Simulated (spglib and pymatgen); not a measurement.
## NdInPt structure problem

```cif
data_In3Nd3Pt3
_chemical_formula_sum 'Nd3 In3 Pt3'
_space_group_name_H-M_alt 'P-62m'
_space_group_IT_number 189
_space_group_name_Hall 'P -6 -2'
_cell_length_a 7.76106
_cell_length_b 7.76106
_cell_length_c 3.98424
_cell_angle_alpha 90.000
_cell_angle_beta 90.000
_cell_angle_gamma 120.000
loop_
_atom_site_label
_atom_site_type_symbol
_atom_site_symmetry_multiplicity
_atom_site_Wyckoff_symbol
_atom_site_fract_x
_atom_site_fract_y
_atom_site_fract_z
_atom_site_occupancy
Nd1 Nd 3 g 0.41034 0.41034 0.50000 1
In1 In 3 f 0.00000 0.25407 0.00000 1
Pt1 Pt 1 b 0.00000 0.00000 0.50000 1
Pt2 Pt 2 c 0.33333 0.66667 0.00000 1
```

Compute the powder pattern for Ag Kα radiation (λ = 0.560885 Å).

Simulated powder pattern, Ag Kα, λ = 0.560885 Å (kinematic, ideal powder, no thermal factors, no anomalous dispersion; the 30 strongest lines at most, above 1 %, up to 2θ = 30°):

```csv
2θ (°),d (Å),I/Imax (%),hkl
8.29,3.881,18,(1 1 -2 0)
9.39,3.427,11,(1 0 -1 1)
9.57,3.361,3.6,(2 0 -2 0)
11.58,2.780,69,(1 1 -2 1)
12.54,2.569,100,(2 0 -2 1)
12.68,2.540,33,(2 1 -3 0)
14.38,2.240,47,(3 0 -3 0)
15.05,2.142,44,(2 1 -3 1)
16.19,1.992,27,(0002)
16.62,1.940,11,(2 2 -4 0)
17.30,1.864,8.6,(3 1 -4 0)
18.21,1.772,5.3,(1 1 -2 2)
19.12,1.688,11,(3 1 -4 1)
20.61,1.568,17,(2 1 -3 2)
21.72,1.489,30,(3 0 -3 2)
22.05,1.467,14,(4 1 -5 0)
22.49,1.438,40,(3 2 -5 1)
23.28,1.390,8.4,(2 2 -4 2)
23.51,1.376,8.2,(4 1 -5 1)
23.78,1.361,6.7,(3 1 -4 2)
25.04,1.294,4.4,(3 3 -6 0)
25.44,1.274,12,(5 0 -5 1)
25.51,1.270,3.7,(4 2 -6 0)
25.79,1.257,7.2,(1 1 -2 3)
26.25,1.235,13,(2 0 -2 3)
26.80,1.210,7.1,(4 2 -6 1)
27.47,1.181,14,(4 1 -5 2)
27.57,1.177,7.7,(2 1 -3 3)
28.10,1.155,9.1,(5 1 -6 1)
29.96,1.085,5.0,(3 3 -6 2)
```

The structure is the DFT-relaxed one (GGA, GGA+U or r2SCAN) of Materials Project entry mp-672307. (spglib and pymatgen; tolerance 0.01 Å.)
